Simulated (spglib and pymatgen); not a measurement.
## CdH2SeO4 in Pnma

```cif
data_H8Cd4O16Se4
_chemical_formula_sum 'Cd4 H8 Se4 O16'
_space_group_name_H-M_alt 'Pnma'
_space_group_IT_number 62
_space_group_name_Hall '-P 2ac 2n'
_cell_length_a 13.43150
_cell_length_b 6.04476
_cell_length_c 5.11913
_cell_angle_alpha 90.000
_cell_angle_beta 90.000
_cell_angle_gamma 90.000
loop_
_atom_site_label
_atom_site_type_symbol
_atom_site_symmetry_multiplicity
_atom_site_Wyckoff_symbol
_atom_site_fract_x
_atom_site_fract_y
_atom_site_fract_z
_atom_site_occupancy
Cd1 Cd 4 c 0.22803 0.25000 0.09801 1
H1 H 8 d 0.11063 0.12114 0.53723 1
Se1 Se 4 c 0.09278 0.75000 0.01021 1
O1 O 4 c 0.13507 0.75000 0.32091 1
O2 O 8 d 0.34128 0.03208 0.35740 1
O3 O 4 c 0.10230 0.25000 0.42066 1
```

Do the factor-group analysis of the Γ-point phonons.

Point group mmm, 32 atoms in the primitive cell, 96 modes. Γ = 14Ag + 10B1g + 14B2g + 10B3g + 10Au + 14B1u + 10B2u + 14B3u. Acoustic: B1u + B2u + B3u. IR active: 13B1u + 9B2u + 13B3u. Raman active: 14Ag + 10B1g + 14B2g + 10B3g. Silent: 10Au. (Labels as in phonopy's character tables, standard setting.)

Structure: Materials Project mp-697264, relaxed with DFT. By spglib and pymatgen, symprec 0.01 Å.
